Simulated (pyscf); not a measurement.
A first-order saddle from PySCF, ωB97X-D3(BJ)/def2-SVP:

```xyz
14

B     -1.1021     0.0530    -0.2510
N     -0.8661     0.8938     1.0059
N     -0.0337    -0.7607    -0.6405
N     -2.3735     0.1386    -0.8611
H      0.0071     0.3762     1.6045
H     -1.6776     0.9982     1.6155
H      0.8316    -0.7605    -0.1039
H     -0.0214    -1.3185    -1.4827
H     -2.6193    -0.3964    -1.6835
H     -3.0738     0.8178    -0.5980
B     -0.0643     2.1562     0.9257
Cl     1.6317     0.3130     2.0189
Cl     0.7427     2.5872    -0.5561
Cl    -0.2928     3.3305     2.2010
```

Surface: singlet, charge 0. Lowest wavenumbers (cm⁻¹): 630i, 61, 78, 113, 122.

**Question.** Which two sides does it connect, and which bonds change?

**Answer.** H₂N–B(NH₂)–NH₂ + Cl–B(Cl)–Cl ⇌ H₂N–B(NH₂)–NH–B(Cl)–Cl + HCl, a four-centre exchange read from left to right: H–N, B–Cl broken and B–N, Cl–H formed. At ωB97M-D3(BJ)/def2-TZVP it lies +2.5 kcal/mol from the left side and +15.0 kcal/mol from the right (each side as separated species at their lowest minima found). On the reactant side the descent ends in an adduct with a B–N contact, 29.0 kcal/mol under the separated species and 31.8 kcal/mol under the saddle at ωB97X-D3(BJ)/def2-TZVP. What is counted as formed (B–N) is already present as a longer contact in the reactant adduct; forming that adduct is a step of its own. This is the saddle that the search found; another between the same sides may lie lower.
